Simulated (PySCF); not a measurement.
Gas-phase reaction: 2 SiOF2 + SiO2 → 3 Si + 4 FO

Method: PySCF energies (xtb for GFN2) plus ideal-gas RRHO corrections (1 bar). † marks an energy on the PBE0/def2-TZVP geometry and frequencies; other levels use their own. CCSD(T) freezes the core. 6-31G* has spherical d functions here. Open shells (unrestricted): Si (multiplicity 3, electronic degeneracy 9), FO (multiplicity 2, electronic degeneracy 4); the rest are closed-shell singlets. GFN2 has no spin-polarisation term. Spin-orbit splitting is ignored; it lowers the true energy and changes the entropy of Si, FO. B3LYP is the form with VWN-RPA correlation. SiOF2: computed as isolated molecules; such fragments, hydroxides, amides, oligomers or adducts are transient or little studied in the gas. CCSD(T) isn't extrapolated to the basis-set limit; its ΔH°(298 K) is 3473.5 kJ in def2-SVP and 3778.8 kJ in def2-TZVPP. The harmonic model lacks anharmonicity and excited electronic states, which grow with temperature; levels with a mode under 35 cm⁻¹ are left out. Warning, large T1 diagnostic: SiO2 (CCSD(T)/def2-SVP†, CCSD(T)/def2-TZVPP†).

```tsv
level	ΔE electronic, kJ	ΔH°(298 K), kJ	ΔS°(298 K), J/K	ΔG°(1600 K), kJ
B3LYP/6-31G*	3517	3492	586	2549
CCSD(T)/def2-SVP†	3498	3473	588	2528
CCSD(T)/def2-TZVPP†	3804	3779	588	2833
GFN2-xTB	4756	4728	581	3792
PBE0/def2-TZVP	3705	3680	588	2734
LDA/def2-TZVP†	4028	4003	588	3057
ωB97M-V/def2-TZVP†	3829	3804	588	2859
```
ΔH° is lowest at CCSD(T)/def2-SVP† and highest at GFN2-xTB. No reference value is set beside these.
